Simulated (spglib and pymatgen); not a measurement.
Simulated powder pattern, Fe Kα, λ = 1.93735 Å (kinematic, ideal powder, no thermal factors, no anomalous dispersion; the 14 strongest lines at most, above 1 %, up to 2θ = 90°):

```json
[
 {"2θ (°)": "28.85", "I/Imax (%)": "13"},
 {"2θ (°)": "34.08", "I/Imax (%)": "21"},
 {"2θ (°)": "35.84", "I/Imax (%)": "12"},
 {"2θ (°)": "39.85", "I/Imax (%)": "96"},
 {"2θ (°)": "40.84", "I/Imax (%)": "78"},
 {"2θ (°)": "41.66", "I/Imax (%)": "100"},
 {"2θ (°)": "52.75", "I/Imax (%)": "23"},
 {"2θ (°)": "59.76", "I/Imax (%)": "24"},
 {"2θ (°)": "63.70", "I/Imax (%)": "12"},
 {"2θ (°)": "64.90", "I/Imax (%)": "25"},
 {"2θ (°)": "71.76", "I/Imax (%)": "12"},
 {"2θ (°)": "78.49", "I/Imax (%)": "13"},
 {"2θ (°)": "81.26", "I/Imax (%)": "15"},
 {"2θ (°)": "86.01", "I/Imax (%)": "21"}
]
```

Task: Which structure gives this pattern?
A) Nd3Bi4Au3, I-43d (No. 220), a = b = c = 10.2781 Å, α = β = γ = 90.00°
B) Nd2Cu2O5, Pbam (No. 55), a = 5.7247 Å, b = 10.1523 Å, c = 3.7903 Å, α = β = γ = 90.00°
C) Nd3Cu3Sb4, I-43d (No. 220), a = b = c = 9.7518 Å, α = β = γ = 90.00°
D) Nd5CuBi3, P6₃/mcm (No. 193), a = b = 9.6169 Å, c = 6.6113 Å, α = β = 90.00°, γ = 120.00°

Result: D, Nd5CuBi3, P6₃/mcm (No. 193), a = b = 9.6169 Å, c = 6.6113 Å, α = β = 90.00°, γ = 120.00°

Other candidates: Nd3Bi4Au3, DFT-relaxed, Materials Project mp-1105400; Nd2Cu2O5, DFT-relaxed, Materials Project mp-21025; Nd3Cu3Sb4, DFT-relaxed, Materials Project mp-3435.

The structure is the DFT-relaxed one (GGA, GGA+U or r2SCAN) of Materials Project entry mp-1189755. Worked out with spglib and pymatgen to 0.01 Å.
